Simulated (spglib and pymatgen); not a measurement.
Consider the following.

```
CELL_PARAMETERS angstrom
      7.86658     0.00000     0.00000
      0.00000     3.77068     0.00000
      0.00000     0.00000    13.07551
ATOMIC_POSITIONS crystal
  Ce 0.58485 0.25000 0.32786
  Ce 0.41515 0.75000 0.67214
  Ce 0.91515 0.75000 0.82786
  Ce 0.08485 0.25000 0.17214
  Cr 0.83956 0.25000 0.55273
  Cr 0.16044 0.75000 0.44727
  Cr 0.66044 0.75000 0.05273
  Cr 0.33956 0.25000 0.94727
  S  0.98598 0.25000 0.39339
  S  0.01402 0.75000 0.60661
  S  0.51402 0.75000 0.89339
  S  0.48598 0.25000 0.10661
  S  0.83747 0.25000 0.99415
  S  0.16253 0.75000 0.00585
  S  0.66253 0.75000 0.49415
  S  0.33747 0.25000 0.50585
  S  0.80341 0.75000 0.21290
  S  0.19659 0.25000 0.78710
  S  0.69659 0.25000 0.71290
  S  0.30341 0.75000 0.28710
```

Problem. Determine the space group and list the independent atoms.

Solution. Orthorhombic, point group mmm, Pearson symbol oP20; the primitive cell holds 20 atoms. Sites, in one of the equivalent choices of origin:

Space group Pnma (No. 62); a = 7.8666 Å, b = 3.7707 Å, c = 13.0755 Å, α = 90.00°, β = 90.00°, γ = 90.00°

```csv
atom,site,symmetry,x,y,z
Ce,4c,.m.,0.0848,0.2500,0.1721
Cr,4c,.m.,0.1604,0.7500,0.4473
S,4c,.m.,0.4860,0.2500,0.1066
S,4c,.m.,0.1625,0.7500,0.0059
S,4c,.m.,0.1966,0.2500,0.7871
```

Structure: Materials Project mp-21871, relaxed with DFT. (spglib and pymatgen; tolerance 0.01 Å.)
